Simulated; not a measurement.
# A thicker film of PbZrO3 (001), ZrO2 faces from two thinner ones

In a field along its normal an insulating film takes a dipole p. Written as a length, p/(ε₀AE), it should grow by 1 − 1/ε for each ångström added.

Set-up. Plane waves with PAW datasets (the program's set soft_2), PBEsol; perovskite films relaxed at a bulk in-plane lattice constant near the measured one, then held in weak fields of both signs with a dipole correction (A is the cell's area, E the outer field).

```tsv
run	distance between the outer atoms (Å)	p/(ε₀AE) (Å)
2 units	8.130	9.165
3 units	12.274	12.691
5 units	20.545	?
```

**Question.** What value belongs in the row marked “?”, and how far can the other rows tell?

Two rows fix a line: slope = (12.691 − 9.165) / (12.274 − 8.130) = 0.8509, intercept 2.2471. That slope means ε = 1/(1 − 0.8509) = 6.71. At 20.545 it gives 0.8509 × 20.545 + 2.2471 = 19.729 Å, beyond the rows fitted. Rounding of the rows alone allows about ±0.005 Å there; two rows can't show whether the line holds.

The run itself gives 19.764 Å: a miss of +0.035 Å, or 0.2 % of the value. The length is met to within 1 %, though ε is more sensitive than the length: the two thickest films give ε = 6.90.

Caveats: This is the electronic response alone. A unit is one step of the cut along the normal (a plane, a pair of planes or a cell), and the layers relax along it, away from their bulk spacing where the functional's lattice constant differs from the one held.

Measured cost of this study's runs, whether or not they are used above (PBEsol, k-mesh 6×6×1, cutoff 420 eV), all on 4 threads of Arm Neoverse V1, shared host:

| run | formula | atoms | runs | wall time |
| --- | --- | --- | --- | --- |
| relaxation of atoms | Zr3Pb2O8 | 13 | 3 | 49 to 65 s each |
| SCF | Zr3Pb2O8 | 13 | 2 | 15 s each |
| relaxation of atoms | Zr4Pb3O11 | 18 | 1 | 2.1 min |
| SCF | Zr4Pb3O11 | 18 | 2 | 27 to 28 s each |
| relaxation of atoms and DOS | Zr6Pb5O17 | 28 | 1 | 6.6 min |
| SCF | Zr6Pb5O17 | 28 | 2 | 78 s each |
| relaxation of atoms | Zr6Pb5O17 | 28 | 2 | 4.7 to 4.9 min each |

[Logs are printed without paths, hosts, clocks, repeated set-up lines and the standing remarks that a program may print on its own settings, such as how far it seeks lower states.]
